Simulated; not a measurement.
# Quick settings and what they miss: CdPd₃ (P1, 4 atoms in the cell)

Self-consistent single point.

```xyz
4
Lattice="3.9970 0.0000 0.0000 0.0000 3.9970 0.0000 0.0000 0.0000 3.9970" Properties=species:S:1:pos:R:3 pbc="T T T"
Cd    -0.0895    -0.0097    -0.0143
Pd     0.0411     2.0023     1.9812
Pd     2.0068    -0.0236     2.0085
Pd     2.0386     2.0280     0.0215
```

Method of the run: PBEsol, default PAW files made with PBE (plane waves).

Base settings: basis.ecutwfc = 30.9 Ry; kpoints.mp_grid.grid = 8 8 8; hamiltonian.xc = pbesol; hamiltonian.pseudopotentials = {kind: paw} (the program's default PAW files); scf.occupations.method = cold; scf.occupations.width = 0.01 Ry.

Tight run (finer mesh or higher cutoff; not a proven limit): basis.ecutwfc: 30.9 Ry → 43.4 Ry; kpoints.mp_grid.grid: 8 8 8 → 11 11 11; scf.convergence.dr2_threshold: default (1e-07 eV) → 1e-09 eV. It gave Fermi level (on the code's own zero) 18.24 eV; pressure -4.46 GPa; largest force (vector length) 0.840 eV/Å.

Quick runs, as changes from the base:
- A: the base itself
- B: basis.ecutwfc: 30.9 Ry → 15.4 Ry; kpoints.mp_grid.grid: 8 8 8 → 4 4 4; hamiltonian.xc: pbesol → lda; kpoints.mp_grid.shift: default → 0.5 0.5 0.5; scf.convergence.dr2_threshold: default (1e-07 eV) → 0.001 eV [LDA (PW92)]
- C: basis.ecutwfc: 30.9 Ry → 21.7 Ry; kpoints.mp_grid.grid: 8 8 8 → 4 4 4; hamiltonian.xc: pbesol → lda; kpoints.mp_grid.shift: default → 0.5 0.5 0.5 [LDA (PW92)]
- D: basis.ecutwfc: 30.9 Ry → 18.4 Ry; kpoints.mp_grid.grid: 8 8 8 → 1 1 1; scf.occupations.width: 0.01 Ry → 0.0367 Ry; scf.convergence.dr2_threshold: default (1e-07 eV) → 0.0001 eV
- E: basis.ecutwfc: 30.9 Ry → 24.6 Ry; kpoints.mp_grid.grid: 8 8 8 → 2 2 2; scf.convergence.dr2_threshold: default (1e-07 eV) → 0.0001 eV
- F: basis.ecutwfc: 30.9 Ry → 18.4 Ry; kpoints.mp_grid.grid: 8 8 8 → 6 6 6; scf.occupations.method: cold → methfessel_paxton; scf.occupations.width: 0.01 Ry → 0.0367 Ry; scf.convergence.dr2_threshold: default (1e-07 eV) → 0.0001 eV

Energies are extrapolated to zero smearing width, which holds to low order in the width alone.

Dashes: energy of B, C, another energy zero.

† marks runs with another functional, U, potentials or spin treatment: their distance from the tight run is not a convergence error alone.

The count of work is k-points × plane waves × bands × iterations; it is no time. 

Pressures in the table are the program's without its Pulay estimate, at a fixed set of plane waves; the tight run's value above holds the estimate.

The starting cell comes from a database of computed structures (which also holds hypothetical and non-ambient phases and stackings), without a prior relaxation at this level. Its atoms were displaced at random from the sites of space group no. 221. Spin polarisation is off. In the base run, with a pressure of about -4 GPa the cell is away from its equilibrium volume at this level.

```csv
run,energy less tight (meV/atom),pressure less tight (GPa),largest miss in a force vector (eV/Å),count of work / tight
A,4.8,0.02,0.003,0.18
B†,–,-452.08,1.080,0.0059
C†,–,-29.00,0.010,0.013
D,3914.8,-59.80,2.166,0.00042
E,193.6,-4.18,0.094,0.0040
F,1720.0,-117.68,0.157,0.027
```

Among the runs at the tight run's level, the energy misses run from 4.8 to 3914.8 meV/atom.

Keys are those of the program.
